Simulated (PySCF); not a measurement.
Gas-phase reaction: N₂ + C₄H₈ (isobutene) = 2 HCN + 2 CH₃

Energies from PySCF, thermal terms from the rigid-rotor harmonic-oscillator model, ideal gas at 1 bar. Table values come from the NASA 1993 polynomials. † marks an energy on the PBE0/def2-TZVP geometry and frequencies; other levels use their own. 6-31G* has spherical d functions here. Open shells (unrestricted): CH₃ (multiplicity 2); the rest are closed-shell singlets. B3LYP is the form with VWN-RPA correlation.

Levels: a) PBE/def2-SVP; b) B3LYP/def2-TZVP†; c) HF/6-31G*; d) M06-2X/def2-TZVP†; e) BLYP/def2-TZVP†.

Question: Order the levels by the distance of their ΔH°(298 K) from the table for this reaction, closest first.

Answer: d (-3 kJ), a (+24 kJ), b (-49 kJ), e (-74 kJ), c (-139 kJ)

The table gives 581 kJ. The order holds for this reaction alone, and for the 1993 entries, some of which have been revised since.
